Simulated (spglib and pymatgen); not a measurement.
Space group Fm-3m (No. 225); a = b = c = 9.3126 Å, α = β = γ = 90.00°

```tsv
atom	site	symmetry	x	y	z
Ti	4a	m-3m	0.0000	0.0000	0.0000
Tl	4b	m-3m	0.5000	0.5000	0.5000
Tl	8c	-43m	0.2500	0.2500	0.2500
F	24e	4m.m	0.0000	0.0000	0.2098
```

### Question
Do the factor-group analysis of the Γ-point phonons.

### Answer
Point group m-3m, 10 atoms in the primitive cell, 30 modes. Γ = A1g + Eg + T1g + 2T2g + 5T1u + T2u. Acoustic: T1u. IR active: 4T1u. Raman active: A1g + Eg + 2T2g. Silent: T1g + T2u. (Labels as in phonopy's character tables, standard setting.)

The structure is the DFT-relaxed one (GGA, GGA+U or r2SCAN) of Materials Project entry mp-15635. Analysis: spglib and pymatgen, 0.01 Å.
